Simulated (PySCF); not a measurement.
Gas-phase reaction: 2 BH₂ + Cl₂ → 2 BH₂Cl

Method: PySCF energies plus ideal-gas RRHO corrections (1 bar). † marks an energy on the PBE0/def2-TZVP geometry and frequencies; other levels use their own. MP2 and CCSD(T) freeze the core. 6-31G* has spherical d functions here. Open shells (unrestricted): BH₂ (multiplicity 2); the rest are closed-shell singlets. B3LYP is the form with VWN-RPA correlation. BH₂Cl: computed as isolated molecules; such fragments, hydroxides, amides, oligomers or adducts are transient or little studied in the gas. MP2 isn't extrapolated to the basis-set limit. CCSD(T) isn't extrapolated to the basis-set limit.

```tsv
level	ΔH°(298 K), kJ
B3LYP/6-31G*	-817
BLYP/def2-TZVP†	-770
CCSD(T)/def2-SVP†	-834
CCSD(T)/def2-TZVPP†	(withheld)
HF/6-31G*	(withheld)
M06-2X/def2-TZVP†	-801
MP2/def2-SVP†	(withheld)
LDA/def2-TZVP†	(withheld)
```

**Question.** Complete the blanks.

**Answer.** 
- CCSD(T)/def2-TZVPP†, ΔH°(298 K), kJ: -804
- HF/6-31G*, ΔH°(298 K), kJ: -737
- MP2/def2-SVP†, ΔH°(298 K), kJ: -849
- LDA/def2-TZVP†, ΔH°(298 K), kJ: -859
